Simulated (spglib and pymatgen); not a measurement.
# TbMgNi: one structure

```
TbMgNi
1.0
    1.81212    -8.86453     0.00000
    1.81212     8.86453     0.00000
    0.00000     0.00000     3.94679
Tb Mg Ni
2 2 2
Direct
  0.58676   0.41324   0.75000
  0.41324   0.58676   0.25000
  0.79623   0.20377   0.75000
  0.20377   0.79623   0.25000
  0.95788   0.04212   0.75000
  0.04212   0.95788   0.25000
```

### Question
Compute the reciprocal basis b1, b2, b3 (a_i·b_j = 2π δ_ij).

### Answer
rows in 1/Å:
```
 1.7337  -0.3544   0.0000
 1.7337   0.3544   0.0000
 0.0000   0.0000   1.5920
```

Zone volume 1.956 Å⁻³.

### Question
How many irreducible k-points remain of a Γ-centred 10×10×8 mesh, with time reversal?

### Answer
155 of 800.

The structure is the DFT-relaxed one (GGA, GGA+U or r2SCAN) of Materials Project entry mp-1077298. Analysis: spglib and pymatgen, 0.01 Å.
